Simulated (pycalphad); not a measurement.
CALPHAD calculation (pycalphad, COST 507 light-alloy database (1999)), 1 atm. The data set is of 1999 and partly superseded.

Molar enthalpy of Al-3.45Sn (at.%) in equilibrium (SER reference):

| T (K) | H (kJ/mol) | phases |
|---|---|---|
| 1100 | 34.71 | LIQUID |
| 1060 | 33.44 | LIQUID |
| 1020 | 32.18 | LIQUID |
| 980 | 30.91 | LIQUID |
| 940 | 29.65 | LIQUID |
| 900 | 23.19 | LIQUID + FCC_A1 |
| 860 | 17.06 | FCC_A1 + LIQUID |
| 820 | 15.21 | FCC_A1 + LIQUID |
| 780 | 13.81 | FCC_A1 + LIQUID |
| 740 | 12.50 | FCC_A1 + LIQUID |
| 700 | 11.25 | FCC_A1 + LIQUID |
| 660 | 10.04 | FCC_A1 + LIQUID |
| 620 | 8.86 | FCC_A1 + LIQUID |
| 580 | 7.71 | FCC_A1 + LIQUID |
| 540 | 6.58 | FCC_A1 + LIQUID |
| 500 | 5.23 | FCC_A1 + BCT_A5 |
| 460 | 4.15 | FCC_A1 + BCT_A5 |
| 420 | 3.09 | FCC_A1 + BCT_A5 |
| 380 | 2.05 | FCC_A1 + BCT_A5 |

Cooling from 940 K to 500 K, across the freezing range, releases 24.4 kJ/mol, or 810 J/g. The slope is 32 J/(mol K) in the liquid and 27 J/(mol K) just below the solidus, where it includes any heat of precipitation. Liquidus 914 K, solidus 502 K. Changes were sought between steps of 40 K, so a narrower field can be missed.

FCC_A1 is fcc; BCT_A5 is bct (Sn).
